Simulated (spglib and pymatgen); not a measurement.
```
Tm2FeC4
1.0
   -3.70112     4.69174     2.46965
    3.70112    -4.69174     2.46965
    3.70112     4.69174    -2.46965
Tm Fe C
4 2 8
Direct
  0.64474   0.84516   0.48990
  0.35526   0.15484   0.51010
  0.85526   0.34516   0.20042
  0.14474   0.65484   0.79958
  0.75000   0.75000   0.00000
  0.25000   0.25000   0.00000
  0.92205   0.83419   0.75624
  0.07795   0.16581   0.24376
  0.57795   0.33419   0.91214
  0.42205   0.66581   0.08786
  0.87013   0.66067   0.53080
  0.12987   0.33933   0.46920
  0.62987   0.16067   0.79054
  0.37013   0.83933   0.20946
```

**Question.** Compute the reciprocal basis b1, b2, b3 (a_i·b_j = 2π δ_ij).

**Answer.** rows in 1/Å:
```
0.0000  0.6696  1.2721
0.8488  0.0000  1.2721
0.8488  0.6696  0.0000
```

Zone volume 1.446 Å⁻³.

**Question.** Reduce the Γ-centred 8×8×8 Monkhorst–Pack mesh by symmetry and time reversal: how many points are left?

**Answer.** 95 of 512.

Structure: Materials Project mp-7085, relaxed with DFT. (spglib and pymatgen; tolerance 0.01 Å.)
